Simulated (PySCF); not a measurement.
Gas-phase reaction: Al + 2 AlH + 2 FO → 2 AlOH + AlF2

Method: PySCF energies (xtb for GFN2) plus ideal-gas RRHO corrections (1 bar). Table values come from the NASA 1993 polynomials. After a fit of one offset per element over all species, the range-separated, M06-2X, PBE0/def2-QZVP and CCSD(T)/def2-TZVPP enthalpies, where run, lie to one side of the table for AlH (-36 kJ/mol), AlF2 (+60 kJ/mol): a fault of the table's entry, another state or a shared error of the levels is possible; this was not checked at source. S°(298 K) at PBE0/def2-TZVP differs from the NASA 1993 table for AlOH (+24 J/mol/K); whether the harmonic model or the table's entry is off was not settled. † marks an energy on the PBE0/def2-TZVP geometry and frequencies; other levels use their own. MP2 and CCSD(T) freeze the core. Open shells (unrestricted): Al (multiplicity 2, electronic degeneracy 6), FO (multiplicity 2, electronic degeneracy 4), AlF2 (multiplicity 2); the rest are closed-shell singlets. GFN2 has no spin-polarisation term. Spin-orbit splitting is ignored; it lowers the true energy and changes the entropy of Al, FO. MP2 isn't extrapolated to the basis-set limit; its ΔH°(298 K) is -2064.5 kJ in def2-SVP and -2155.5 kJ in def2-TZVPP. CCSD(T) isn't extrapolated to the basis-set limit; its ΔH°(298 K) is -1916.7 kJ in def2-SVP and -1997.0 kJ in def2-TZVPP. The harmonic model lacks anharmonicity and excited electronic states, which grow with temperature; levels with a mode under 35 cm⁻¹ are left out. Soft modes under 120 cm⁻¹ make the harmonic entropy rough for AlOH. The table's entry may be an old estimate for AlH, FO, AlOH, AlF2 (not checked at source).

```tsv
level	ΔH°(298 K), kJ	minus table	ΔG°(1400 K), kJ
table	-2120.5	-	-1712.8
BLYP/def2-TZVP†	-1904.5	216.0	-1591.6
CCSD(T)/def2-SVP†	-1916.7	203.8	-1603.8
CCSD(T)/def2-TZVPP†	-1997.0	123.5	-1684.0
GFN2-xTB	-2460.0	-339.5	-2086.8
HF/def2-TZVP†	-1849.3	271.2	-1536.4
MP2/def2-TZVPP†	-2155.5	-35.0	-1842.6
ωB97M-V/def2-TZVP†	-1995.2	125.3	-1682.3
ωB97X-V/def2-TZVP†	-1969.7	150.8	-1656.8
```
